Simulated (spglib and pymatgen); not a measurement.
```yaml
crystal:
  lattice:
    - [-3.91192, 3.91192, 3.91192]
    - [3.91192, -3.91192, 3.91192]
    - [3.91192, 3.91192, -3.91192]
  atoms:
    - { symbol: Zr, position: [0.00000, 0.50000, 0.00000] }
    - { symbol: Zr, position: [0.50000, 0.50000, 0.50000] }
    - { symbol: Zr, position: [0.50000, 0.00000, 0.00000] }
    - { symbol: Zr, position: [0.00000, 0.00000, 0.50000] }
    - { symbol: Co, position: [0.00000, 0.00000, 0.00000] }
    - { symbol: Co, position: [0.75000, 0.25000, 0.50000] }
    - { symbol: Co, position: [0.25000, 0.75000, 0.50000] }
    - { symbol: Co, position: [0.50000, 0.75000, 0.25000] }
    - { symbol: Co, position: [0.50000, 0.25000, 0.75000] }
    - { symbol: Co, position: [0.25000, 0.50000, 0.75000] }
    - { symbol: Co, position: [0.75000, 0.50000, 0.25000] }
    - { symbol: Ge, position: [0.31997, 0.00000, 0.31997] }
    - { symbol: Ge, position: [0.68003, 0.00000, 0.68003] }
    - { symbol: Ge, position: [0.00000, 0.68003, 0.68003] }
    - { symbol: Ge, position: [0.00000, 0.31997, 0.31997] }
    - { symbol: Ge, position: [0.31997, 0.31997, 0.00000] }
    - { symbol: Ge, position: [0.68003, 0.68003, 0.00000] }
```

### Question
Convert this structure to an XYZ file.

### Answer

```xyz
17
Lattice="-3.9119 3.9119 3.9119 3.9119 -3.9119 3.9119 3.9119 3.9119 -3.9119" Properties=species:S:1:pos:R:3 pbc="T T T"
Zr     1.9560    -1.9560     1.9560
Zr     1.9560     1.9560     1.9560
Zr    -1.9560     1.9560     1.9560
Zr     1.9560     1.9560    -1.9560
Co     0.0000     0.0000     0.0000
Co     0.0000     3.9119     1.9560
Co     3.9119     0.0000     1.9560
Co     1.9560     0.0000     3.9119
Co     1.9560     3.9119     0.0000
Co     3.9119     1.9560     0.0000
Co     0.0000     1.9560     3.9119
Ge     0.0000     2.5034     0.0000
Ge     0.0000     5.3204     0.0000
Ge     5.3204     0.0000     0.0000
Ge     2.5034     0.0000     0.0000
Ge     0.0000     0.0000     2.5034
Ge     0.0000     0.0000     5.3204
```

The structure is the DFT-relaxed one (GGA, GGA+U or r2SCAN) of Materials Project entry mp-18135. (spglib and pymatgen; tolerance 0.01 Å.)
